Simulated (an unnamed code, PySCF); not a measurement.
Process, species as SMILES: CC(C)C=O -> C[CH]C + [CH]=O (the C-C bond at the site shown breaks; other sites are not compared here)
Each molecule is optimised on its own at B3LYP-D3(BJ)/def2-TZVP (unnamed code), one conformer each, not searched for the lowest.

Wanted: bond dissociation energy (enthalpy at 298 K, with B3LYP-D3(BJ) rigid-rotor harmonic-oscillator terms from PySCF), in kcal/mol. Correlated levels leave the core frozen unless marked. Open shells are spin-unrestricted. No spin-orbit coupling. Non-relativistic. CBS(X,Y): correlation extrapolated as X^-3; Hartree-Fock from the larger set. [CCSD(T)-MP2]/basis is that difference in the basis named.

From measured enthalpies of formation at 298 K: 83.1 kcal/mol (CC(C)C=O -51.6, CRC Handbook; C[CH]C 21.5, G2/97 table; [CH]=O 10.0, G2/97 table). It holds spin-orbit effects, and any other conformers, which the calculations lack, and core correlation, which the frozen-core levels lack. This is an older compilation, not checked against later work.

```json
[
 {"level": "HF/cc-pVTZ", "program": "unnamed code", "bond dissociation energy (kcal/mol)": "56.6", "error against measurement": "-26.5"},
 {"level": "HF-D3(BJ)/def2-TZVPD", "program": "PySCF + dftd3", "bond dissociation energy (kcal/mol)": "66.4", "error against measurement": "-16.7"},
 {"level": "revPBE-D3(BJ)/def2-TZVPD", "program": "unnamed code + dftd3", "bond dissociation energy (kcal/mol)": "75.1", "error against measurement": "-8.0"},
 {"level": "r2SCAN-D3(BJ)/def2-TZVPD", "program": "unnamed code + dftd3", "bond dissociation energy (kcal/mol)": "74.5", "error against measurement": "-8.6"},
 {"level": "PBE0/6-31G*", "program": "unnamed code", "bond dissociation energy (kcal/mol)": "81.1", "error against measurement": "-2.0"},
 {"level": "PBE0/def2-QZVPP", "program": "unnamed code", "bond dissociation energy (kcal/mol)": "77.2", "error against measurement": "-5.9"},
 {"level": "r2SCANh-D4/def2-TZVPD", "program": "unnamed code + dftd4", "bond dissociation energy (kcal/mol)": "74.6", "error against measurement": "-8.5"},
 {"level": "r2SCAN0-D4/def2-TZVPD", "program": "unnamed code + dftd4", "bond dissociation energy (kcal/mol)": "75.0", "error against measurement": "-8.1"},
 {"level": "HSE06-D3(BJ)/def2-TZVPD", "program": "unnamed code + dftd3", "bond dissociation energy (kcal/mol)": "78.8", "error against measurement": "-4.3"},
 {"level": "CAM-B3LYP-D3(BJ)/def2-TZVPD", "program": "unnamed code + dftd3", "bond dissociation energy (kcal/mol)": "77.3", "error against measurement": "-5.8"},
 {"level": "wB97X/def2-TZVPD", "program": "unnamed code", "bond dissociation energy (kcal/mol)": "79.8", "error against measurement": "-3.3"},
 {"level": "B2PLYP-D3(BJ)/def2-TZVPD", "program": "unnamed code + dftd3", "bond dissociation energy (kcal/mol)": "78.0", "error against measurement": "-5.1"},
 {"level": "SCS-MP2/aug-cc-pVDZ", "program": "unnamed code", "bond dissociation energy (kcal/mol)": "82.9", "error against measurement": "-0.2"},
 {"level": "CCSD(T)/6-31G*", "program": "unnamed code", "bond dissociation energy (kcal/mol)": "80.7", "error against measurement": "-2.4"},
 {"level": "RI-MP2/CBS(cc-pVTZ,cc-pVQZ)+[CCSD(T)-MP2]/cc-pVTZ", "program": "unnamed code", "bond dissociation energy (kcal/mol)": "82.8", "error against measurement": "-0.3"}
]
```
